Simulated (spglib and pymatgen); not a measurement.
Space group I4₁/amd, origin choice 1 (No. 141); a = b = 4.0314 Å, c = 23.0138 Å, α = β = γ = 90.00°

```csv
atom,site,symmetry,x,y,z
Li,4a,-4m2,0.0000,0.0000,0.0000
Li,8e,2mm.,0.0000,0.0000,0.1627
Ge,4b,-4m2,0.0000,0.0000,0.5000
Ge,8e,2mm.,0.0000,0.0000,0.3262
```

**Question.** Generate every atomic position in the conventional cell.

**Answer.** 24 atoms, in fractional coordinates:

| atom | x | y | z |
|---|---|---|---|
| Li | 0.0000 | 0.0000 | 0.0000 |
| Li | 0.0000 | 0.5000 | 0.2500 |
| Li | 0.5000 | 0.0000 | 0.7500 |
| Li | 0.5000 | 0.5000 | 0.5000 |
| Li | 0.0000 | 0.0000 | 0.1627 |
| Li | 0.0000 | 0.0000 | 0.8373 |
| Li | 0.0000 | 0.5000 | 0.0873 |
| Li | 0.0000 | 0.5000 | 0.4127 |
| Li | 0.5000 | 0.0000 | 0.5873 |
| Li | 0.5000 | 0.0000 | 0.9127 |
| Li | 0.5000 | 0.5000 | 0.3373 |
| Li | 0.5000 | 0.5000 | 0.6627 |
| Ge | 0.0000 | 0.0000 | 0.5000 |
| Ge | 0.0000 | 0.5000 | 0.7500 |
| Ge | 0.5000 | 0.0000 | 0.2500 |
| Ge | 0.5000 | 0.5000 | 0.0000 |
| Ge | 0.0000 | 0.0000 | 0.3262 |
| Ge | 0.0000 | 0.0000 | 0.6738 |
| Ge | 0.0000 | 0.5000 | 0.5762 |
| Ge | 0.0000 | 0.5000 | 0.9238 |
| Ge | 0.5000 | 0.0000 | 0.0762 |
| Ge | 0.5000 | 0.0000 | 0.4238 |
| Ge | 0.5000 | 0.5000 | 0.1738 |
| Ge | 0.5000 | 0.5000 | 0.8262 |

Coordinates from mp-8490 of the Materials Project (computed, not measured). (spglib and pymatgen; tolerance 0.01 Å.)
